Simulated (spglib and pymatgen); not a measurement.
```
CELL_PARAMETERS angstrom
      1.97500    -6.56013     0.00000
      1.97500     6.56013     0.00000
      0.00000     0.00000    10.22845
ATOMIC_POSITIONS crystal
  Ho 0.99714 0.00286 0.49864
  Ho 0.00286 0.99714 0.99864
  Cu 0.46616 0.53384 0.24958
  Cu 0.53384 0.46616 0.74958
  Pb 0.74828 0.25172 0.22658
  Pb 0.25172 0.74828 0.72658
  S  0.07326 0.92674 0.25030
  S  0.92674 0.07326 0.75030
  S  0.36257 0.63743 0.43490
  S  0.63743 0.36257 0.93490
  S  0.63682 0.36318 0.56479
  S  0.36318 0.63682 0.06479
```

Give it as an XYZ file.


```xyz
12
Lattice="1.9750 -6.5601 0.0000 1.9750 6.5601 0.0000 0.0000 0.0000 10.2285" Properties=species:S:1:pos:R:3 pbc="T T T"
Ho     1.9750    -6.5226     5.1003
Ho     1.9750     6.5226    10.2145
Cu     1.9750     0.4440     2.5528
Cu     1.9750    -0.4440     7.6670
Pb     1.9750    -3.2575     2.3176
Pb     1.9750     3.2575     7.4318
S      1.9750     5.5989     2.5602
S      1.9750    -5.5989     7.6744
S      1.9750     1.8031     4.4484
S      1.9750    -1.8031     9.5626
S      1.9750    -1.7951     5.7769
S      1.9750     1.7951     0.6627
```

The structure is the DFT-relaxed one (GGA, GGA+U or r2SCAN) of Materials Project entry mp-1224006. Analysis: spglib and pymatgen, 0.01 Å.
